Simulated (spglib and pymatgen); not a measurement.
**Li2H6Pt structure problem**

A powder of Li2H6Pt is cubic.

Simulated powder pattern, Cu Kα, λ = 1.54184 Å (kinematic, ideal powder, no thermal factors, no anomalous dispersion; the 18 strongest lines at most, above 1 %, up to 2θ = 90°):

| 2θ (°) | I/Imax (%) |
|---|---|
| 23.17 | 100 |
| 26.81 | 49 |
| 38.28 | 45 |
| 45.23 | 53 |
| 47.36 | 13 |
| 55.26 | 8.7 |
| 60.71 | 22 |
| 62.46 | 19 |
| 69.21 | 17 |
| 74.08 | 17 |
| 81.96 | 5.6 |
| 86.61 | 18 |
| 88.15 | 9.8 |

Task: Assign Miller indices and find the cell.

Result: With 1/d² = (h² + k² + l²)/a², the values of sin²θ stand in the ratios 3 : 4 : 8 : 11 : 12 : 16 : 19 : 20 : 24 : 27 : 32 : 35 : 36. Centring F, a = 6.650 Å, b = 6.650 Å, c = 6.650 Å, α = 90.00°, β = 90.00°, γ = 90.00°. Lines: 23.17° (111), 26.81° (200), 38.28° (220), 45.23° (311), 47.36° (222), 55.26° (400), 60.71° (331), 62.46° (420), 69.21° (422), 74.08° (511)+(333), 81.96° (440), 86.61° (531), 88.15° (442)+(600). The structure behind the pattern has space group Fm-3m (No. 225); the lines alone need not fix it.

Structure: Materials Project mp-1078552, relaxed with DFT. By spglib and pymatgen, symprec 0.01 Å.
